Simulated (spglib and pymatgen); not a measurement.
Space group Cmcm (No. 63); a = 3.9396 Å, b = 16.3848 Å, c = 3.9059 Å, α = 90.00°, β = 90.00°, γ = 90.00°

```tsv
atom	site	symmetry	x	y	z
Er	4c	m2m	0.0000	0.1060	0.2500
Si	4c	m2m	0.0000	0.2499	0.7500
Si	4c	m2m	0.0000	0.4596	0.2500
Ni	4c	m2m	0.0000	0.3233	0.2500
```

In the conventional cell, repeated periodically, the Er atom at (0.0000, 0.1060, 0.2500) of the first cell is removed; no atom relaxes.

Which space group has the crystal after this change?

Orthorhombic, point group mm2 (order 4, from 8), Pearson symbol oP15. Geometry alone; nothing is said of energy. Sites in one of the equivalent settings:

Space group Pmm2 (No. 25); a = 3.906 Å, b = 3.940 Å, c = 16.385 Å, α = β = γ = 90.00°

```tsv
atom	site	symmetry	x	y	z
Er	1d	mm2	0.5000	0.5000	0.3940
Si	1c	mm2	0.5000	0.0000	0.2499
Si	1b	mm2	0.0000	0.5000	0.2501
Si	1a	mm2	0.0000	0.0000	0.4596
Si	1d	mm2	0.5000	0.5000	0.0404
Ni	1a	mm2	0.0000	0.0000	0.3233
Ni	1d	mm2	0.5000	0.5000	0.1767
Er	1c	mm2	0.5000	0.0000	0.8940
Er	1b	mm2	0.0000	0.5000	0.6060
Si	1d	mm2	0.5000	0.5000	0.7499
Si	1a	mm2	0.0000	0.0000	0.7501
Si	1b	mm2	0.0000	0.5000	0.9596
Si	1c	mm2	0.5000	0.0000	0.5404
Ni	1b	mm2	0.0000	0.5000	0.8233
Ni	1c	mm2	0.5000	0.0000	0.6767
```

Coordinates from mp-12382 of the Materials Project (computed, not measured). (spglib and pymatgen; tolerance 0.01 Å.)
